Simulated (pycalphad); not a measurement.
An equivalent pycalphad script:

```python
from pycalphad import Database, equilibrium, calculate, variables as v
import numpy as np
db = Database('COST507.tdb')
comps = ['MG', 'AL', 'ZN', 'CU', 'VA']
phases = ['ALCU_DELTA', 'ALCU_EPSILON', 'ALCU_ETA', 'ALCU_PRIME', 'ALCU_THETA', 'ALCU_ZETA', 'ALMG_BETA', 'ALMG_EPS', 'ALMG_GAMMA', 'BCC_B2', 'CUMG2', 'CUZN_GAMMA', 'FCC_A1', 'GAMMA_D83', 'GAMMA_H', 'HCP_A3', 'HCP_ZN', 'LAVES_C14', 'LAVES_C15', 'LAVES_C36', 'LIQUID', 'MG2ZN11', 'MG2ZN3', 'MG7ZN3', 'MGZN', 'MGZN2', 'PHI', 'QPHASE', 'SPHASE', 'TAU', 'VPHASE']
eq = equilibrium(db, comps, phases, {v.X('AL'): 0.0028, v.X('ZN'): 0.0729, v.X('CU'): 0.0067, v.T: np.arange(1050, 349, -25), v.P: 101325, v.N: 1}, output=['HM', 'SM'])
```

Computed with pycalphad from the COST 507 light-alloy database (1999), at 1 atm. The data set is of 1999 and partly superseded. The system is extrapolated from its subsystems; higher-order compounds may be missing. Phase fractions are per mole of atoms. Kinetics are ignored, which matters at the lower temperatures.

Results at three of the temperatures:

```
T = 600.00 K, P = 101325 Pa, N = 1 mol of atoms
G = -24731 J/mol, H = 6762 J/mol, S = 52.49 J/(mol K)  (SER reference)
chemical potentials (J/mol): Mg -22781, Al -41154, Zn -44595, Cu -68832
phase             fraction      x(Mg)      x(Al)      x(Zn)      x(Cu)
HCP_A3              0.8838     0.9756     0.0027     0.0217   1.73e-06
MGZN                0.1134     0.4800     0.0036     0.4605     0.0559
LAVES_C36           0.0029     0.3350     0.0082     0.5322     0.1246
```

```
T = 450.00 K, P = 101325 Pa, N = 1 mol of atoms
G = -17456 J/mol, H = 2449 J/mol, S = 44.23 J/(mol K)  (SER reference)
chemical potentials (J/mol): Mg -15592, Al -27583, Zn -36548, Cu -60811
phase             fraction      x(Mg)      x(Al)      x(Zn)      x(Cu)
HCP_A3              0.8583     0.9899     0.0023     0.0078   1.91e-08
MGZN                0.1417     0.4800     0.0056     0.4672     0.0473
```

```
T = 350.00 K, P = 101325 Pa, N = 1 mol of atoms
G = -13361 J/mol, H = -271 J/mol, S = 37.40 J/(mol K)  (SER reference)
chemical potentials (J/mol): Mg -11552, Al -21598, Zn -31869, Cu -56328
phase             fraction      x(Mg)      x(Al)      x(Zn)      x(Cu)
HCP_A3              0.8478     0.9966   0.000893     0.0025   1.15e-10
MGZN                0.1490     0.4800     0.0041     0.4750     0.0409
QPHASE              0.0033     0.3750     0.4375       none     0.1875
```

Changes of the phase set, refined by bisection:

```csv
T (K),phases above,phases below
855.2,liquid,hcp + liquid
680.6,hcp + liquid,hcp + LAVES_C15 + liquid
680.3,hcp + LAVES_C15 + liquid,hcp + LAVES_C36 + liquid
638.9,hcp + LAVES_C36 + liquid,hcp + LAVES_C36 + liquid + MGZN
638.6,hcp + LAVES_C36 + liquid + MGZN,hcp + LAVES_C36 + MGZN
588.9,hcp + LAVES_C36 + MGZN,hcp + MGZN
396.9,hcp + MGZN,hcp + MGZN + QPHASE
```

Database names, with the compositions (at.%) that they take in these runs: LAVES_C36: Zn 48-53 Mg 33 Cu 12-17 Al 1; MGZN: Mg 48 Zn 46-48 Cu 4-6 Al 0; QPHASE: Al 44 Mg 38 Cu 19. HCP_A3 is hcp. An entry "none" or "no" means that the model of the phase leaves that element out.
